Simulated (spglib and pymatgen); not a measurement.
```yaml
crystal:
  lattice:
    - [2.94270, 1.69897, 9.74543]
    - [-2.94270, 1.69897, 9.74543]
    - [0.00000, -3.39794, 9.74543]
  atoms:
    - { symbol: Ba, position: [0.28664, 0.28664, 0.28664] }
    - { symbol: Ba, position: [0.71336, 0.71336, 0.71336] }
    - { symbol: Ba, position: [0.12847, 0.12847, 0.12847] }
    - { symbol: Ba, position: [0.87153, 0.87153, 0.87153] }
    - { symbol: Zr, position: [0.00000, 0.00000, 0.00000] }
    - { symbol: Ru, position: [0.58741, 0.58741, 0.58741] }
    - { symbol: Ru, position: [0.41259, 0.41259, 0.41259] }
    - { symbol: Ru, position: [0.50000, 0.50000, 0.50000] }
    - { symbol: O, position: [0.29901, 0.78895, 0.78895] }
    - { symbol: O, position: [0.70099, 0.21105, 0.21105] }
    - { symbol: O, position: [0.78895, 0.29901, 0.78895] }
    - { symbol: O, position: [0.21105, 0.70099, 0.21105] }
    - { symbol: O, position: [0.78895, 0.78895, 0.29901] }
    - { symbol: O, position: [0.21105, 0.21105, 0.70099] }
    - { symbol: O, position: [0.14549, 0.61193, 0.61193] }
    - { symbol: O, position: [0.85451, 0.38807, 0.38806] }
    - { symbol: O, position: [0.61193, 0.14549, 0.61193] }
    - { symbol: O, position: [0.38806, 0.85451, 0.38806] }
    - { symbol: O, position: [0.61193, 0.61193, 0.14549] }
    - { symbol: O, position: [0.38806, 0.38806, 0.85451] }
```

Problem. Convert this structure to an XYZ file.

Solution. 
```xyz
20
Lattice="2.9427 1.6990 9.7454 -2.9427 1.6990 9.7454 0.0000 -3.3979 9.7454" Properties=species:S:1:pos:R:3 pbc="T T T"
Ba     0.0000     0.0000     8.3803
Ba     0.0000     0.0000    20.8560
Ba     0.0000     0.0000     3.7560
Ba     0.0000     0.0000    25.4803
Zr     2.9427     1.6990     9.7454
Ru     0.0000     0.0000    17.1738
Ru     0.0000     0.0000    12.0625
Ru     0.0000     0.0000    14.6181
O     -1.4417    -0.8324    18.2912
O      1.4417     0.8324    10.9451
O      1.4417    -0.8324    18.2912
O     -1.4417     0.8324    10.9451
O      0.0000     1.6648    18.2912
O      0.0000    -1.6648    10.9451
O     -1.3726    -0.7925    13.3450
O      1.3726     0.7925    15.8913
O      1.3726    -0.7925    13.3450
O     -1.3726     0.7925    15.8913
O      0.0000     1.5850    13.3450
O      0.0000    -1.5850    15.8913
```

Structure: Materials Project mp-6716, relaxed with DFT. By spglib and pymatgen, symprec 0.01 Å.
